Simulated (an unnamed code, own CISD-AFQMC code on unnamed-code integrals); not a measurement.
CNS, SMILES `[C-]#[N+][S+]` (lower triplet) (charge 1, multiplicity 3). The linear singlet lies higher and needs more than one determinant, so no gap is given.

Cartesian coordinates (Å):
```xyz
3

C     -1.3301    -0.0005     0.0000
N     -0.1074     0.0000     0.0000
S      1.4375     0.0005     0.0000
```
Charge +1, spin multiplicity 3.

Frozen-core correlation energies in cc-pVTZ at a geometry from B3LYP-D3(BJ)/def2-TZVP, on an HF energy of -489.48391 Ha (<S^2> = 2.06). Wave-function levels are from the unnamed code, the walk from an own CISD-AFQMC code on the unnamed code integrals (time step 0.005/Ha, trial state from CCSD amplitudes, largest double 0.06).

| level | correlation energy (mHa) |
|---|---|
| MP2 | -422.3 |
| CCSD | -450.4 |
| CCSD(T) | -476.0 |

Q: What correlation energy does phaseless AFQMC give, and where does it lie among these levels?

A: -477.4 ± 0.4 mHa (one standard error). AFQMC minus each level: MP2 -55.2 mHa, CCSD -27.0 mHa, CCSD(T) -1.4 mHa.
